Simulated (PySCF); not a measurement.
Gas-phase reaction: 3 BH + NH₃ → HBNH + 2 BH₂

Energies from PySCF, thermal terms from the rigid-rotor harmonic-oscillator model, ideal gas at 1 bar. S°(298 K) at PBE0/def2-TZVP differs from the NASA 1993 table for BH₂ (+14 J/mol/K); whether the harmonic model or the table's entry is off was not settled. † marks an energy on the PBE0/def2-TZVP geometry and frequencies; other levels use their own. MP2 freezes the core. Open shells (unrestricted): BH₂ (multiplicity 2); the rest are closed-shell singlets. B3LYP is the form with VWN-RPA correlation. HBNH: computed as isolated molecules; such fragments, hydroxides, amides, oligomers or adducts are transient or little studied in the gas. MP2 isn't extrapolated to the basis-set limit; its ΔH°(298 K) is -702.2 kJ in def2-SVP and -660.2 kJ in def2-TZVPP. The harmonic model lacks anharmonicity and excited electronic states, which grow with temperature; levels with a mode under 35 cm⁻¹ are left out.

```json
[
 {"level": "B3LYP/def2-TZVP†", "ΔE electronic, kJ": "-658", "ΔH°(298 K), kJ": "-654", "ΔS°(298 K), J/K": "-110", "ΔG°(1400 K), kJ": "-503"},
 {"level": "BLYP/def2-TZVP†", "ΔE electronic, kJ": "-655", "ΔH°(298 K), kJ": "-651", "ΔS°(298 K), J/K": "-110", "ΔG°(1400 K), kJ": "-500"},
 {"level": "HF/def2-TZVP†", "ΔE electronic, kJ": "-631", "ΔH°(298 K), kJ": "-627", "ΔS°(298 K), J/K": "-110", "ΔG°(1400 K), kJ": "-476"},
 {"level": "MP2/def2-SVP†", "ΔE electronic, kJ": "-706", "ΔH°(298 K), kJ": "-702", "ΔS°(298 K), J/K": "-110", "ΔG°(1400 K), kJ": "-551"},
 {"level": "MP2/def2-TZVPP†", "ΔE electronic, kJ": "-664", "ΔH°(298 K), kJ": "-660", "ΔS°(298 K), J/K": "-110", "ΔG°(1400 K), kJ": "-509"},
 {"level": "PBE0/def2-TZVP", "ΔE electronic, kJ": "-685", "ΔH°(298 K), kJ": "-681", "ΔS°(298 K), J/K": "-110", "ΔG°(1400 K), kJ": "-530"},
 {"level": "ωB97X-V/def2-TZVP†", "ΔE electronic, kJ": "-633", "ΔH°(298 K), kJ": "-629", "ΔS°(298 K), J/K": "-110", "ΔG°(1400 K), kJ": "-478"}
]
```
ΔH° is lowest at MP2/def2-SVP† and highest at HF/def2-TZVP†. No reference value is set beside these.
